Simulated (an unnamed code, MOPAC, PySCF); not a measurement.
Isomers of C3H6O: 1 is CC(=O)C, 2 is CCC=O; one conformer of each (the lowest of an xTB search), B3LYP-D3(BJ)/def2-TZVP minima.
Isomer 1 (charge 0, multiplicity 1):
```xyz
10

C     -1.2678    -0.1527     0.2151
C     -0.0125     0.6373    -0.0827
C      1.2738    -0.1537    -0.1756
O     -0.0358     1.8359    -0.2379
H     -1.4326    -0.9038    -0.5616
H     -1.1593    -0.6923     1.1594
H     -2.1249     0.5143     0.2686
H      1.4643    -0.6730     0.7672
H      1.1902    -0.9217    -0.9488
H      2.1046     0.5098    -0.4036
```
Isomer 2 (charge 0, multiplicity 1, Z-matrix in Å and degrees):
```
C
H 1 1.0974
H 1 1.0974 2 104.64
C 1 1.5046 2 106.76 3 -112.94
O 4 1.2035 1 124.94 2 -124.30
H 4 1.1116 5 120.35 1 179.99
C 1 1.5208 2 111.78 3 121.16
H 7 1.0899 1 110.90 2 -178.92
H 7 1.0899 8 107.29 1 121.26
H 7 1.0903 8 108.46 9 116.98
```

No zero-point or thermal terms.

Correlated levels freeze the cores. Rows in 6-31G* carry no dispersion term and start afresh at each structure (6-31G* with six Cartesian d functions). MP2/6-31G* freezes PySCF's default core. The state that PM6 reach isn't checked.

Codes used: the unnamed code with Gaussian orbitals; MOPAC for PM6 (differences of heats of formation); PySCF for 6-31G* rows, M06-2X, the dispersion terms. Each number belongs to the level named beside it.

```json
[
 {"level": "PM6", "electronic energy of isomer 2 less that of isomer 1 (kcal/mol)": "13.36"},
 {"level": "BLYP-D3(BJ)/def2-TZVPP", "electronic energy of isomer 2 less that of isomer 1 (kcal/mol)": "6.63"},
 {"level": "revPBE/def2-TZVPP", "electronic energy of isomer 2 less that of isomer 1 (kcal/mol)": "6.71"},
 {"level": "r2SCAN/def2-TZVPP", "electronic energy of isomer 2 less that of isomer 1 (kcal/mol)": "7.33"},
 {"level": "BHLYP/def2-TZVPP", "electronic energy of isomer 2 less that of isomer 1 (kcal/mol)": "6.81"},
 {"level": "BHLYP-D4/def2-TZVPP", "electronic energy of isomer 2 less that of isomer 1 (kcal/mol)": "6.82"},
 {"level": "M06-2X/def2-TZVPP", "electronic energy of isomer 2 less that of isomer 1 (kcal/mol)": "6.53"},
 {"level": "MP2/6-31G*", "electronic energy of isomer 2 less that of isomer 1 (kcal/mol)": "(withheld)"},
 {"level": "CCSD(T)/cc-pVDZ", "electronic energy of isomer 2 less that of isomer 1 (kcal/mol)": "(withheld)"}
]
```

**Question.** What belongs in the gaps?

**Answer.** 
- MP2/6-31G*, electronic energy of isomer 2 less that of isomer 1 (kcal/mol): 6.33
- CCSD(T)/cc-pVDZ, electronic energy of isomer 2 less that of isomer 1 (kcal/mol): 5.38
